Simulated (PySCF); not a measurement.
HNa, triplet, at the geometry of the source list (a higher spin typed on purpose: for a closed-shell molecule this is an excited state) (in this run its highest filled SCF level lies above zero, so its values depend strongly on the basis, on diffuse functions most of all); DF-WB97M-V/STO-3G (PySCF).

Input for PySCF:
```python
from pyscf import gto, scf, dft

mol = gto.M(
    atom='''
Na    0.43450000    0.13180000   -0.63540000
H    -0.43450000   -0.13180000    0.63540000
''',
    basis='sto-3g',
    spin=2,
    verbose=4,
)

mf = dft.UKS(mol)
mf.xc = 'wb97m_v'
mf = mf.density_fit(auxbasis='def2-universal-jkfit')
mf.kernel()
```

Question: Write the output that PySCF gives for this input, abridged.

Answer: 
```
PySCF version 2.14.0

[INPUT] verbose = 4
[INPUT] num. atoms = 2
[INPUT] num. electrons = 12
[INPUT] charge = 0
[INPUT] spin (= nelec alpha-beta = 2S) = 2
[INPUT] symmetry False subgroup None
[INPUT] Mole.unit = angstrom
[INPUT] Symbol           X                Y                Z      unit          X                Y                Z       unit  Magmom
[INPUT]  1 Na     0.434500000000   0.131800000000  -0.635400000000 AA    0.821086001124   0.249065903218  -1.200731979549 Bohr   0.0
[INPUT]  2 H     -0.434500000000  -0.131800000000   0.635400000000 AA   -0.821086001124  -0.249065903218   1.200731979549 Bohr   0.0

nuclear repulsion = 3.72680277845869
number of shells = 6
number of NR pGTOs = 30
number of NR cGTOs = 10
basis = sto-3g
ecp = {}

******** <class 'pyscf.df.df_jk.DFUKS'> ********
method = DFUKS
initial guess = minao
damping factor = 0
level_shift factor = 0
DIIS = <class 'pyscf.scf.diis.CDIIS'>
diis_start_cycle = 1
diis_space = 8
diis_damp = 0
SCF conv_tol = 1e-09
SCF conv_tol_grad = None
SCF max_cycles = 50
direct_scf = False
number electrons alpha = 7  beta = 5
XC library pyscf.dft.libxc version 7.1.2
    S. Lehtola, C. Steigemann, M. J. T. Oliveira, and M. A. L. Marques,  SoftwareX 7, 1–5 (2018)
XC functionals = wb97m_v
    N. Mardirossian and M. Head-Gordon,  J. Chem. Phys. 144, 214110 (2016)
radial grids:
    Treutler-Ahlrichs [JCP 102, 346 (1995); DOI:10.1063/1.469408] (M4) radial grids

becke partition: Becke, JCP 88, 2547 (1988); DOI:10.1063/1.454033
pruning grids: <function nwchem_prune>
grids dens level: 3
symmetrized grids: False
atomic radii adjust function: <function treutler_atomic_radii_adjust>
** Following is NLC and NLC Grids **
NLC functional = wb97m_v
radial grids:
    Treutler-Ahlrichs [JCP 102, 346 (1995); DOI:10.1063/1.469408] (M4) radial grids

becke partition: Becke, JCP 88, 2547 (1988); DOI:10.1063/1.454033
pruning grids: <function nwchem_prune>
grids dens level: 3
symmetrized grids: False
atomic radii adjust function: <function treutler_atomic_radii_adjust>
small_rho_cutoff = 0
Set gradient conv threshold to 3.16228e-05
tot grids = 27912
tot grids = 27912
******** <class 'pyscf.df.df.DF'> ********
auxbasis = def2-universal-jkfit
Create RSH-DF object <pyscf.df.df.DF object> for omega=0.3
******** <class 'pyscf.df.df.DF'> ********
auxbasis = auxmol.basis = def2-universal-jkfit
init E= -160.496827613887

cycle= 1 E= -160.46794112513  delta_E= 0.0289  |g|= 0.064  |ddm|= 1.74

cycle= 2 E= -160.470739678654  delta_E= -0.0028  |g|= 0.0234  |ddm|= 0.127

cycle= 3 E= -160.471000532899  delta_E= -0.000261  |g|= 0.00583  |ddm|= 0.0262

cycle= 4 E= -160.471027628809  delta_E= -2.71e-05  |g|= 0.000652  |ddm|= 0.0143

cycle= 5 E= -160.471028255013  delta_E= -6.26e-07  |g|= 6.03e-05  |ddm|= 0.00258

cycle= 6 E= -160.471028260343  delta_E= -5.33e-09  |g|= 6.25e-06  |ddm|= 0.000255

cycle= 7 E= -160.471028260401  delta_E= -5.84e-11  |g|= 7.51e-07  |ddm|= 2.65e-05

Extra cycle  E= -160.471028260402  delta_E= -7.39e-13  |g|= 2.14e-07  |ddm|= 2.56e-06
converged SCF energy = -160.471028260402  <S^2> = 2.0000409  2S+1 = 3.0000272
```
